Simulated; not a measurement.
H4O4Zr (SMILES [OH][Zr]([OH])([OH])[OH]), singlet, geometry from GFN2-xTB (such geometries of metal compounds can be far from the true shape) (core potentials on Zr). Base run: PBE/def2-SVP run with an electronic-structure code.

The program was given this input:
Input for the program:
```yaml
crystal:
  periodic: [false, false, false]
  atoms:
    - {symbol: Zr, position_ang: [-0.00000000, -0.00000000, 0.00000000]}
    - {symbol: O, position_ang: [1.49781484, -0.63284109, -0.96548541]}
    - {symbol: H, position_ang: [2.39183933, -0.49139862, -0.62499153]}
    - {symbol: O, position_ang: [0.63401573, 0.49374622, 1.71182298]}
    - {symbol: H, position_ang: [0.34326128, 1.32148020, 2.11868926]}
    - {symbol: O, position_ang: [-0.84944259, 1.52865003, -0.71956625]}
    - {symbol: H, position_ang: [-1.70113362, 1.44569663, -1.17008037]}
    - {symbol: O, position_ang: [-1.28238799, -1.38955517, -0.02677132]}
    - {symbol: H, position_ang: [-1.03396699, -2.27577821, -0.32361737]}
basis:
  gaussian:
    orbitals: def2-SVP
hamiltonian:
  xc: pbe
```

Each row names what was changed in the base input (with any setting that the change needs).

```
change                                                                 basis functions       E (Eh)
---------------------------------------------------------------------  ---------------  -----------
base                                                                               107   -350.05411
basis = ANO-RCC-VDZP; relativity = spin-free X2C; nucleus = Gaussian               119  -3901.50197
basis = x2c-TZVPall; relativity = spin-free X2C; nucleus = Gaussian                211  -3901.58977
basis = jorge-DZP-DKH; relativity = spin-free X2C                                  128  -3901.28608
basis = jorge-DZP-DKH; relativity = none                                           128  -3825.88298
basis = x2c-TZVPall; relativity = none                                             211  -3810.38515
basis = jorge-DZP-DKH; relativity = spin-free X2C; nucleus = Gaussian              128  -3901.24681
basis = ANO-RCC-VDZP; relativity = spin-free X2C                                   119  -3901.54635
basis = ANO-RCC-VDZP; relativity = none                                            119  -3797.44185
basis = x2c-TZVPall; relativity = spin-free X2C                                    211  -3901.62731
```

Absolute energies of different levels of theory aren't comparable as measures of quality.

The program warned in this series: the basis is contracted for relativity, which the run leaves out.

Basis sets contracted for a relativistic Hamiltonian are a mismatch without it, so the rows without relativity aren't non-relativistic limits. No row has spin-orbit coupling; sets with core potentials leave out the core electrons.
